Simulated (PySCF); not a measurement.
Gas-phase reaction: 3 WF6 + O3 = 3 WOF4 + 3 F2

Energies from PySCF (xtb for GFN2), thermal terms from the rigid-rotor harmonic-oscillator model, ideal gas at 1 bar. † marks an energy on the PBE0/def2-TZVP geometry and frequencies; other levels use their own. All species are closed-shell singlets. B3LYP is the form with VWN-RPA correlation. W: scalar-relativistic def2 core potential, no spin-orbit coupling. The harmonic model lacks anharmonicity and excited electronic states, which grow with temperature; levels with a mode under 35 cm⁻¹ are left out. Strong static correlation: O3. Soft modes under 120 cm⁻¹ make the harmonic entropy rough for WOF4.

ΔH° and ΔS° at 298 K: B3LYP/def2-TZVP† 883 kJ, 333 J/K; BLYP/def2-TZVP† 881 kJ, 333 J/K; GFN2-xTB 1685 kJ, 301 J/K; M06-2X/def2-TZVP† 852 kJ, 333 J/K.

Question: With the heat capacities included, give log10 K (1 bar) at 500, 1000, 1400, 1800, 2000 K from B3LYP/def2-TZVP†, BLYP/def2-TZVP†, GFN2-xTB, M06-2X/def2-TZVP†.

Answer: 
```json
[
 {"T (K)": "500", "B3LYP/def2-TZVP†": "-74.9", "BLYP/def2-TZVP†": "-74.7", "GFN2-xTB": "-160.4", "M06-2X/def2-TZVP†": "-71.7"},
 {"T (K)": "1000", "B3LYP/def2-TZVP†": "-29.1", "BLYP/def2-TZVP†": "-29.0", "GFN2-xTB": "-72.7", "M06-2X/def2-TZVP†": "-27.5"},
 {"T (K)": "1400", "B3LYP/def2-TZVP†": "-16.2", "BLYP/def2-TZVP†": "-16.1", "GFN2-xTB": "-47.8", "M06-2X/def2-TZVP†": "-15.0"},
 {"T (K)": "1800", "B3LYP/def2-TZVP†": "-9.1", "BLYP/def2-TZVP†": "-9.0", "GFN2-xTB": "-34.1", "M06-2X/def2-TZVP†": "-8.2"},
 {"T (K)": "2000", "B3LYP/def2-TZVP†": "-6.6", "BLYP/def2-TZVP†": "-6.5", "GFN2-xTB": "-29.3", "M06-2X/def2-TZVP†": "-5.8"}
]
```
